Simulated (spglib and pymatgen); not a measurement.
Simulated powder pattern, Cu Kα, λ = 1.54184 Å (kinematic, ideal powder, no thermal factors, no anomalous dispersion; the 14 strongest lines at most, above 1 %, up to 2θ = 90°):

```tsv
2θ (°)	I/Imax (%)
13.07	15
26.31	26
31.74	100
35.31	19
39.40	6.3
43.87	9.2
44.57	13
46.43	19
57.34	13
59.48	5.7
59.65	18
61.15	16
71.10	6.8
76.78	9.0
```

Q: To which candidate does the pattern belong?
A. BaTl3, P6₃/mmc (No. 194), a = b = 7.8222 Å, c = 5.0839 Å, α = β = 90.00°, γ = 120.00°
B. BaSr3, I4/mmm (No. 139), a = b = 6.2132 Å, c = 12.3094 Å, α = β = γ = 90.00°
C. La3Tl, I4/mmm (No. 139), a = b = 4.9799 Å, c = 10.5096 Å, α = β = γ = 90.00°
D. Tl3Bi, Pm-3m (No. 221), a = b = c = 4.9858 Å, α = β = γ = 90.00°

A: A, BaTl3, P6₃/mmc (No. 194), a = b = 7.8222 Å, c = 5.0839 Å, α = β = 90.00°, γ = 120.00°

Other candidates: Tl3Bi, DFT-relaxed, Materials Project mp-1187502; La3Tl, DFT-relaxed, Materials Project mp-1185103; BaSr3, DFT-relaxed, Materials Project mp-1183335.

Coordinates from mp-984725 of the Materials Project (computed, not measured). (spglib and pymatgen; tolerance 0.01 Å.)
